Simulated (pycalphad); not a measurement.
All values are pycalphad results on the COST 507 light-alloy database (1999) (1 atm), not direct measurements. The data set is of 1999 and partly superseded. Amounts are mole fractions of atoms.

Problem. Give the equilibrium state of Ce-35.4Al (at.%) at 525 K.

Solution. 
```
T = 525.00 K, P = 101325 Pa, N = 1 mol of atoms
G = -59416 J/mol, H = -26980 J/mol, S = 61.78 J/(mol K)  (SER reference)
chemical potentials (J/mol): Ce -42184, Al -90863
phase             fraction      x(Ce)      x(Al)
AL_CEND3H           0.5840     0.7500     0.2500
AL_CEND             0.4160     0.5000     0.5000
```

Problem. Give the equilibrium state of Ce-35.4Al (at.%) at 1050 K.

Solution. 
```
T = 1050.00 K, P = 101325 Pa, N = 1 mol of atoms
G = -98861 J/mol, H = -2807 J/mol, S = 91.48 J/(mol K)  (SER reference)
chemical potentials (J/mol): Ce -97193, Al -101904
phase             fraction      x(Ce)      x(Al)
LIQUID              0.8631     0.6692     0.3308
AL_CEND             0.1369     0.5000     0.5000
```

Database names, with the compositions (at.%) that they take in these runs: AL_CEND: Ce 50 Al 50; AL_CEND3H: Ce 75 Al 25.
